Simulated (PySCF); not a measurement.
Gas-phase reaction: Si2O2 + 4 H2 → 2 SiH3 + 2 OH

Energies from PySCF (xtb for GFN2), thermal terms from the rigid-rotor harmonic-oscillator model, ideal gas at 1 bar. † marks an energy on the PBE0/def2-TZVP geometry and frequencies; other levels use their own. CCSD(T) freezes the core. 6-31G* has spherical d functions here. Open shells (unrestricted): SiH3 (multiplicity 2), OH (multiplicity 2, electronic degeneracy 4); the rest are closed-shell singlets. GFN2 has no spin-polarisation term. Spin-orbit splitting is ignored; it lowers the true energy and changes the entropy of OH. B3LYP is the form with VWN-RPA correlation. Si2O2: computed as isolated molecules; such fragments, hydroxides, amides, oligomers or adducts are transient or little studied in the gas. CCSD(T) isn't extrapolated to the basis-set limit; its ΔH°(298 K) is 751.2 kJ in def2-SVP and 847.7 kJ in def2-TZVPP. The harmonic model lacks anharmonicity and excited electronic states, which grow with temperature; levels with a mode under 35 cm⁻¹ are left out.

```csv
level,"ΔE electronic, kJ","ΔH°(298 K), kJ","ΔS°(298 K), J/K","ΔG°(1800 K), kJ"
B3LYP/6-31G*,810,827,9,850
B3LYP/def2-TZVP†,817,835,10,855
CCSD(T)/def2-SVP†,733,751,10,771
GFN2-xTB,909,942,6,967
PBE0/def2-TZVP,778,797,10,816
LDA/def2-TZVP†,944,962,10,982
ωB97M-V/def2-TZVP†,880,898,10,918
ωB97X-V/def2-TZVP†,826,845,10,864
```
ΔH° is lowest at CCSD(T)/def2-SVP† and highest at LDA/def2-TZVP†. No reference value is set beside these.
